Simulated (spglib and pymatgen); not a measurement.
## Cs2CaH4 structure problem

A powder of Cs2CaH4 is tetragonal.

Simulated powder pattern, Cu Kα, λ = 1.54184 Å (kinematic, ideal powder, no thermal factors, no anomalous dispersion; the 18 strongest lines at most, above 1 %, up to 2θ = 90°):

```json
[
 {"2θ (°)": "20.12", "I/Imax (%)": "27"},
 {"2θ (°)": "22.94", "I/Imax (%)": "13"},
 {"2θ (°)": "25.92", "I/Imax (%)": "100"},
 {"2θ (°)": "27.40", "I/Imax (%)": "50"},
 {"2θ (°)": "34.71", "I/Imax (%)": "8.8"},
 {"2θ (°)": "36.03", "I/Imax (%)": "17"},
 {"2θ (°)": "39.14", "I/Imax (%)": "20"},
 {"2θ (°)": "44.39", "I/Imax (%)": "7.2"},
 {"2θ (°)": "44.78", "I/Imax (%)": "16"},
 {"2θ (°)": "45.44", "I/Imax (%)": "12"},
 {"2θ (°)": "45.85", "I/Imax (%)": "8.0"},
 {"2θ (°)": "47.54", "I/Imax (%)": "37"},
 {"2θ (°)": "53.30", "I/Imax (%)": "9.8"},
 {"2θ (°)": "61.49", "I/Imax (%)": "9.6"},
 {"2θ (°)": "63.22", "I/Imax (%)": "7.8"},
 {"2θ (°)": "63.96", "I/Imax (%)": "8.5"},
 {"2θ (°)": "74.87", "I/Imax (%)": "6.8"},
 {"2θ (°)": "76.92", "I/Imax (%)": "8.9"}
]
```

### Question
Index the lines and give the lattice centring and cell parameters.

### Answer
Centring I, a = 4.603 Å, b = 4.603 Å, c = 15.508 Å, α = 90.00°, β = 90.00°, γ = 90.00°. Lines: 20.12° (101), 22.94° (004), 25.92° (103), 27.40° (110), 34.71° (006), 36.03° (114), 39.14° (200), 44.39° (211), 44.78° (116), 45.44° (107), 45.85° (204), 47.54° (213), 53.30° (206), 61.49° (217), 63.22° (303), 63.96° (310), 74.87° (316), 76.92° (323). The structure behind the pattern has space group I4/mmm (No. 139); the lines alone need not fix it.

The structure is the DFT-relaxed one (GGA, GGA+U or r2SCAN) of Materials Project entry mp-697133. (spglib and pymatgen; tolerance 0.01 Å.)
